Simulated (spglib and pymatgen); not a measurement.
Space group R-3m, hexagonal axes (No. 166); a = b = 4.228 Å, c = 24.753 Å, α = β = 90.00°, γ = 120.00°

| atom | site | symmetry | x | y | z |
|---|---|---|---|---|---|
| Ba | 3a | -3m | 0.0000 | 0.0000 | 0.0000 |
| Cu | 6c | 3m | 0.0000 | 0.0000 | 0.4434 |
| Cu | 6c | 3m | 0.0000 | 0.0000 | 0.1444 |
| As | 6c | 3m | 0.0000 | 0.0000 | 0.2436 |

Q: List the strongest reflections for Cu Kα radiation (λ = 1.54184 Å).

A: Simulated powder pattern, Cu Kα, λ = 1.54184 Å (kinematic, ideal powder, no thermal factors, no anomalous dispersion; the 30 strongest lines at most, above 1 %, up to 2θ = 90°):

| 2θ (°) | d (Å) | I/Imax (%) | hkl |
|---|---|---|---|
| 10.72 | 8.251 | 20 | (0003) |
| 24.58 | 3.622 | 12 | (1 0 -1 1) |
| 28.32 | 3.151 | 32 | (1 0 -1 4) |
| 30.36 | 2.944 | 23 | (0 1 -1 5) |
| 32.56 | 2.750 | 18 | (0009) |
| 35.29 | 2.544 | 62 | (1 0 -1 7) |
| 38.08 | 2.363 | 22 | (0 1 -1 8) |
| 42.78 | 2.114 | 100 | (1 1 -2 0) |
| 43.89 | 2.063 | 3.7 | (0 0 0 12) |
| 44.17 | 2.051 | 21 | (1 0 -1 10) |
| 52.10 | 1.755 | 6.0 | (0 2 -2 4) |
| 53.36 | 1.717 | 4.5 | (2 0 -2 5) |
| 54.31 | 1.689 | 16 | (1 0 -1 13) |
| 54.77 | 1.676 | 24 | (1 1 -2 9) |
| 56.61 | 1.626 | 15 | (0 2 -2 7) |
| 58.59 | 1.576 | 6.2 | (2 0 -2 8) |
| 62.96 | 1.476 | 7.7 | (1 1 -2 12) |
| 63.17 | 1.472 | 6.5 | (0 2 -2 10) |
| 65.50 | 1.425 | 8.8 | (1 0 -1 16) |
| 69.62 | 1.351 | 5.2 | (2 1 -3 4) |
| 70.68 | 1.333 | 3.9 | (1 2 -3 5) |
| 71.49 | 1.320 | 6.7 | (0 2 -2 13) |
| 73.49 | 1.289 | 13 | (2 1 -3 7) |
| 75.22 | 1.263 | 6.1 | (1 2 -3 8) |
| 78.35 | 1.220 | 16 | (3 0 -3 0) |
| 79.32 | 1.208 | 6.2 | (2 1 -3 10) |
| 81.45 | 1.182 | 4.7 | (0 2 -2 16) |
| 82.22 | 1.172 | 8.4 | (0 1 -1 20) |
| 87.05 | 1.119 | 8.0 | (2 1 -3 13) |
| 87.43 | 1.116 | 6.2 | (3 0 -3 9)+(0 3 -3 9) |

The structure is the DFT-relaxed one (GGA, GGA+U or r2SCAN) of Materials Project entry mp-16052. Analysis: spglib and pymatgen, 0.01 Å.
